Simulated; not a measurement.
# Convergence study of the k-point mesh at a smearing width of 0.3 eV for Ba (Im-3m, 1 atom in the cell)

```yaml
crystal:
  lattice:
    - [-2.49745, 2.49745, 2.49745]
    - [2.49745, -2.49745, 2.49745]
    - [2.49745, 2.49745, -2.49745]
  atoms:
    - { symbol: Ba, position: [0.00000, 0.00000, 0.00000] }
```

Computed with PBE (plane waves, PAW).

Base settings: basis.ecutwfc = 420 eV; kpoints.mp_grid.grid = 9 9 9; hamiltonian.xc = pbe; hamiltonian.pseudopotentials = {kind: paw} (the program's default PAW files); scf.occupations.method = gaussian; scf.occupations.width = 0.1 eV.

In this ladder: scf.occupations.width = 0.3 eV.

The count of work is k-points × plane waves × bands × iterations; it is no time. 

The starting cell has typed, rounded lattice constants, without a prior relaxation at this level. Its lattice was rescaled by up to half a per cent. The program's pressure includes its estimate of the finite-basis (Pulay) stress.

| kpoints.mp_grid.grid | free energy less the last step's (meV/atom) | pressure (GPa) | count of work / last |
|---|---|---|---|
| 3 3 3 | 58.72 | -0.36 | 0.012 |
| 4 4 4 | 12.15 | 0.46 | 0.024 |
| 5 5 5 | -4.16 | 0.10 | 0.030 |
| 6 6 6 | 1.27 | 0.19 | 0.049 |
| 7 7 7 | 0.79 | 0.17 | 0.061 |
| 8 8 8 | -0.81 | 0.16 | 0.088 |
| 10 10 10 | 0.03 | 0.16 | 0.14 |
| 12 12 12 | 0.00 | 0.16 | 0.22 |
| 18 18 18 | 0.00 | 0.16 | 0.59 |
| 22 22 22 | 0.00 | 0.16 | 1.0 |

Coarsest kpoints.mp_grid.grid that holds the free energy within 1 meV/atom of the last step, with all finer ones: 7 7 7, at 0.061 of the last step's count of work; the step before is off by 1.3 meV/atom.

Coarsest kpoints.mp_grid.grid that holds the pressure within 0.05 GPa of the last step, with all finer ones: 6 6 6, at 0.049 of the last step's count of work; the step before is off by 0.07 GPa.

Keys are those of the program.
